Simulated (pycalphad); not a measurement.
Computed with pycalphad from the COST 507 light-alloy database (1999), at 1 atm. The data set is of 1999 and partly superseded. Amounts are mole fractions of atoms. Diffusion is slow at the low end, where real alloys seldom reach equilibrium.

Question: Give the equilibrium state of Mg-3.31Li-0.38Al (at.%) at 450 K.

Answer: hcp, fraction 0.997, with 3.2 Li, 0.25 Al at.%; ALLI, fraction 0.003, with 49.8 Li, 48.9 Al at.%.

Question: Give the equilibrium state of Mg-3.31Li-0.38Al (at.%) at 910 K.

Answer: 
```
T = 910.00 K, P = 101325 Pa, N = 1 mol of atoms
G = -41868 J/mol, H = 19176 J/mol, S = 67.08 J/(mol K)  (SER reference)
chemical potentials (J/mol): Mg -40789, Li -69447, Al -75145
phase             fraction      x(Mg)      x(Li)      x(Al)
HCP_A3              0.7474     0.9670     0.0306     0.0024
LIQUID              0.2526     0.9515     0.0406     0.0080
```

Database names, with the compositions (at.%) that they take in these runs: ALLI: Li 50 Al 49 Mg 1. HCP_A3 is hcp.
